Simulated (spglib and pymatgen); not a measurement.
```
La(CuGe)2
1.0
   -2.11040     2.11040     5.06618
    2.11040    -2.11040     5.06618
    2.11040     2.11040    -5.06618
La Cu Ge
1 2 2
Direct
  0.00000   0.00000   0.00000
  0.25000   0.75000   0.50000
  0.75000   0.25000   0.50000
  0.62606   0.62606   0.00000
  0.37394   0.37394   0.00000
```

Task: Compute the reciprocal basis b1, b2, b3 (a_i·b_j = 2π δ_ij).

Result: rows in 1/Å:
```
0.0000  1.4886  0.6201
1.4886  0.0000  0.6201
1.4886  1.4886  0.0000
```

Zone volume 2.748 Å⁻³.

Task: Reduce the Γ-centred 12×12×12 Monkhorst–Pack mesh by symmetry and time reversal: how many points are left?

Result: 163 of 1728.

Structure: Materials Project mp-20322, relaxed with DFT. (spglib and pymatgen; tolerance 0.01 Å.)
